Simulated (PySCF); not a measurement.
Gas-phase reaction: CH2 + 2 HCN → C3H4 (cyclic) + N2

Energies from PySCF, thermal terms from the rigid-rotor harmonic-oscillator model, ideal gas at 1 bar. 'Table' is the NASA 1993 thermochemical table (part measured, part estimated). † marks an energy on the PBE0/def2-TZVP geometry and frequencies; other levels use their own. CCSD(T) freezes the core. Open shells (unrestricted): CH2 (multiplicity 3); the rest are closed-shell singlets. CCSD(T) isn't extrapolated to the basis-set limit; its ΔH°(298 K) is -356.4 kJ in def2-SVP and -355.0 kJ in def2-TZVPP. The harmonic model lacks anharmonicity and excited electronic states, which grow with temperature; levels with a mode under 35 cm⁻¹ are left out. The table's entry may be an old estimate for CH2, C3H4 (cyclic) (not checked at source).

```
level                ΔH°(298 K), kJ  minus table  ΔG°(1200 K), kJ
-------------------  --------------  -----------  ---------------
table                        -381.7            -           -177.0
CCSD(T)/def2-TZVPP†          -355.0         26.7           -149.5
PBE/def2-SVP                 -409.2        -27.5           -203.7
PBE/def2-TZVP†               -389.1         -7.4           -183.5
PBE0/def2-TZVP               -389.3         -7.6           -183.7
r2SCAN/def2-TZVP†            -357.9         23.8           -152.3
```
